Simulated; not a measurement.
Reaction (SMILES): C[CH]/C=C(\C)CC -> C=C[CH]C(C)(C)C
Structures are relaxed separately at B3LYP-D3(BJ)/def2-TZVP, one conformer each, not searched for the lowest. Markedly spin-contaminated UHF reference, which strains HF, MP2 and, less, CCSD(T): C[CH]/C=C(\C)CC, C=C[CH]C(C)(C)C.

Wanted: isomerisation energy (electronic energy difference), in kcal/mol. Correlated levels leave the core frozen unless marked. UHF or UKS for open shells. No spin-orbit coupling. Non-relativistic. 

```json
[
 {"level": "HF/cc-pVDZ", "program": "unnamed code", "isomerisation energy (kcal/mol)": "3.9"},
 {"level": "B3LYP-D3(BJ)/def2-TZVPD", "program": "unnamed code + dftd3", "isomerisation energy (kcal/mol)": "4.6"},
 {"level": "PBE0/STO-3G", "program": "unnamed code", "isomerisation energy (kcal/mol)": "7.7"},
 {"level": "LC-wPBE/def2-TZVPD", "program": "unnamed code", "isomerisation energy (kcal/mol)": "4.7"},
 {"level": "wB97M-V/def2-TZVPD", "program": "unnamed code", "isomerisation energy (kcal/mol)": "3.1"},
 {"level": "RI-MP2/cc-pVTZ", "program": "unnamed code", "isomerisation energy (kcal/mol)": "1.3"},
 {"level": "SCS-MP2/STO-3G", "program": "unnamed code", "isomerisation energy (kcal/mol)": "5.0"},
 {"level": "CCSD(T)/STO-3G", "program": "unnamed code", "isomerisation energy (kcal/mol)": "5.1"},
 {"level": "CCSD(T)/6-31G*", "program": "unnamed code", "isomerisation energy (kcal/mol)": "2.5"}
]
```
